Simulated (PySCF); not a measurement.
Gas-phase reaction: GeS + 4 F2 ⇌ GeF2 + SF6

Computed with PySCF and rigid-rotor harmonic-oscillator thermochemistry at 1 bar. † marks an energy on the PBE0/def2-TZVP geometry and frequencies; other levels use their own. 6-31G* has spherical d functions here. All species are closed-shell singlets. Ge: all electrons, no relativistic terms.

BLYP/def2-TZVP† gives ΔH°(298 K) = -1675 kJ.

Problem. What do LDA/def2-TZVP†, HF/6-31G*, PBE/def2-SVP give?

Solution. LDA/def2-TZVP†: -2015 kJ; HF/6-31G*: -1775 kJ; PBE/def2-SVP: -1640 kJ. For scale, ΔH°(298 K) is -1675 kJ at this level, -1890 kJ at ωB97M-V/def2-TZVP†, and runs from -2053 to -1599 kJ over the 20 levels computed.
